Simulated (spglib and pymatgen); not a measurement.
# CsCuBr$_{3}$: one structure

Given:

```xyz
20
Lattice="3.8490 -6.4020 0.0000 3.8490 6.4020 0.0000 0.0000 0.0000 12.7304" Properties=species:S:1:pos:R:3 pbc="T T T"
Cs     0.1313     0.0000     0.0000
Cs     7.5667     0.0000     6.3652
Cs     3.8490    -2.3047     9.5478
Cs     3.8490     2.3047     3.1826
Cu     3.9158    -1.9535     1.5588
Cu     3.7822     1.9535     7.9240
Cu     3.9158     1.9535    11.1716
Cu     3.7822    -1.9535     4.8064
Br     5.4029    -2.9915     6.1821
Br     2.2951     2.9915    12.5474
Br     5.4029     2.9915     6.5483
Br     2.2951    -2.9915     0.1831
Br     3.7835     0.0000     6.3652
Br     3.9145     0.0000     0.0000
Br     3.8490    -3.8824     3.1826
Br     3.8490     3.8824     9.5478
Br     1.9984    -0.9243     3.5797
Br     5.6996     0.9243     9.9449
Br     1.9984     0.9243     9.1508
Br     5.6996    -0.9243     2.7855
```

### Question
Determine the space group and list the independent atoms.

### Answer
Orthorhombic, point group 222, Pearson symbol oS40; the primitive cell holds 20 atoms. Sites, in one of the equivalent choices of origin:

Space group C222₁ (No. 20); a = 7.698 Å, b = 12.804 Å, c = 12.730 Å, α = 90.00°, β = 90.00°, γ = 90.00°

| atom | site | symmetry | x | y | z |
|---|---|---|---|---|---|
| Cs | 4a | 2.. | 0.0171 | 0.0000 | 0.0000 |
| Cs | 4b | .2. | 0.0000 | 0.6800 | 0.2500 |
| Cu | 8c | 1 | 0.0087 | 0.3474 | 0.1225 |
| Br | 8c | 1 | 0.2019 | 0.2664 | 0.4856 |
| Br | 4a | 2.. | 0.5085 | 0.0000 | 0.0000 |
| Br | 4b | .2. | 0.0000 | 0.1968 | 0.2500 |
| Br | 8c | 1 | 0.2404 | 0.4278 | 0.2188 |

Coordinates from mp-27336 of the Materials Project (computed, not measured). By spglib and pymatgen, symprec 0.01 Å.
